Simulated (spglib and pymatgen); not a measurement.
This cell was written in a non-standard basis with a shifted origin.

```cif
data_B4Ce4Ir10
_chemical_formula_sum 'B4 Ce4 Ir10'
_space_group_name_H-M_alt 'P 1'
_space_group_IT_number 1
_cell_length_a 21.40385
_cell_length_b 12.34769
_cell_length_c 21.40385
_cell_angle_alpha 144.028
_cell_angle_beta 14.788
_cell_angle_gamma 157.537
loop_
_space_group_symop_operation_xyz
  'x, y, z'
loop_
_atom_site_label
_atom_site_type_symbol
_atom_site_fract_x
_atom_site_fract_y
_atom_site_fract_z
_atom_site_occupancy
B1 B 0.99779 0.82900 0.56790 1
B2 B 0.79964 0.72993 0.56790 1
B3 B 0.66619 0.16320 0.56790 1
B4 B 0.46804 0.06413 0.56790 1
Ce1 Ce 0.13035 0.39528 0.56790 1
Ce2 Ce 0.33548 0.49785 0.56790 1
Ce3 Ce 0.53723 0.59873 0.56790 1
Ce4 Ce 0.92859 0.29441 0.56790 1
Ir1 Ir 0.73291 0.44657 0.56790 1
Ir2 Ir 0.23291 0.94657 0.56790 1
Ir3 Ir 0.23291 0.44657 0.06790 1
Ir4 Ir 0.53865 0.34588 0.56790 1
Ir5 Ir 0.03153 0.34588 0.07502 1
Ir6 Ir 0.55289 0.36012 0.06078 1
Ir7 Ir 0.91293 0.53302 0.07502 1
Ir8 Ir 0.43429 0.54726 0.06078 1
Ir9 Ir 0.73291 0.44657 0.06790 1
Ir10 Ir 0.92717 0.54726 0.56790 1
```

**Question.** Determine the space group and list the independent atoms.

**Answer.** Trigonal, point group -3m, Pearson symbol hR18; the primitive cell holds 18 atoms. Sites, in one of the equivalent choices of origin:

Space group R-3m, hexagonal axes (No. 166); a = 5.5088 Å, b = 5.5088 Å, c = 31.7493 Å, α = 90.00°, β = 90.00°, γ = 120.00°

| atom | site | symmetry | x | y | z |
|---|---|---|---|---|---|
| Ce | 6c | 3m | 0.0000 | 0.0000 | 0.1522 |
| Ce | 6c | 3m | 0.0000 | 0.0000 | 0.0513 |
| B | 6c | 3m | 0.0000 | 0.0000 | 0.3824 |
| B | 6c | 3m | 0.0000 | 0.0000 | 0.2834 |
| Ir | 18h | .m | 0.0047 | 0.5024 | 0.0959 |
| Ir | 9e | .2/m | 0.0000 | 0.5000 | 0.0000 |
| Ir | 3b | -3m | 0.0000 | 0.0000 | 0.5000 |

The structure is the DFT-relaxed one (GGA, GGA+U or r2SCAN) of Materials Project entry mp-30898. (spglib and pymatgen; tolerance 0.01 Å.)
